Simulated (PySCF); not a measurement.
Gas-phase reaction: SnH2 + SnH4 + Cl2 ⇌ 2 SnH3Cl

Energies from PySCF, thermal terms from the rigid-rotor harmonic-oscillator model, ideal gas at 1 bar. † marks an energy on the PBE0/def2-TZVP geometry and frequencies. All species are closed-shell singlets. B3LYP is the form with VWN-RPA correlation. Sn: scalar-relativistic def2 core potential, no spin-orbit coupling. SnH2, SnH3Cl: computed as isolated molecules; such fragments, hydroxides, amides, oligomers or adducts are transient or little studied in the gas.

PBE0/def2-QZVP† gives ΔH°(298 K) = -414 kJ.

**Question.** What do B3LYP/def2-TZVP†, BLYP/def2-TZVP†, LDA/def2-TZVP† give?

**Answer.** B3LYP/def2-TZVP†: -387 kJ; BLYP/def2-TZVP†: -361 kJ; LDA/def2-TZVP†: -418 kJ. For scale, ΔH°(298 K) is -414 kJ at this level, -416 kJ at ωB97M-V/def2-TZVP†, and runs from -451 to -208 kJ over the 18 levels computed.
